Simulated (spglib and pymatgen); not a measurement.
**Sm2Ga3Cu: one structure**

An unreduced description of a crystal follows.

```
CELL_PARAMETERS angstrom
     -3.78098    -4.35469     0.00000
      3.78098    -4.35469     0.00000
      3.78098    -4.35469     7.55013
ATOMIC_POSITIONS crystal
  Cu 0.72544 0.04992 0.86998
  Cu 0.22544 0.54992 0.86998
  Ga 0.97544 0.79473 0.37517
  Ga 0.47544 0.29473 0.37517
  Ga 0.47544 0.95578 0.71412
  Ga 0.97544 0.45578 0.71412
  Ga 0.72544 0.72295 0.19695
  Ga 0.22544 0.22295 0.19695
  Sm 0.72544 0.38369 0.03621
  Sm 0.97544 0.12706 0.54284
  Sm 0.22544 0.88369 0.03621
  Sm 0.47544 0.62706 0.54284
```

What is the symmetry of this crystal? Give space group, standard cell and sites.

Orthorhombic, point group mm2, Pearson symbol oP6; the primitive cell holds 6 atoms. Sites, in one of the equivalent choices of origin:

Space group Pmm2 (No. 25); a = 3.781 Å, b = 4.355 Å, c = 7.550 Å, α = β = γ = 90.00°

```
atom  site  symmetry       x       y       z
----  ----  --------  ------  ------  ------
Sm      1b       mm2  0.0000  0.5000  0.0036
Sm      1a       mm2  0.0000  0.0000  0.4970
Ga      1c       mm2  0.5000  0.0000  0.8360
Ga      1c       mm2  0.5000  0.0000  0.1749
Ga      1d       mm2  0.5000  0.5000  0.6577
Cu      1d       mm2  0.5000  0.5000  0.3308
```

Structure: Materials Project mp-1219137, relaxed with DFT. By spglib and pymatgen, symprec 0.01 Å.
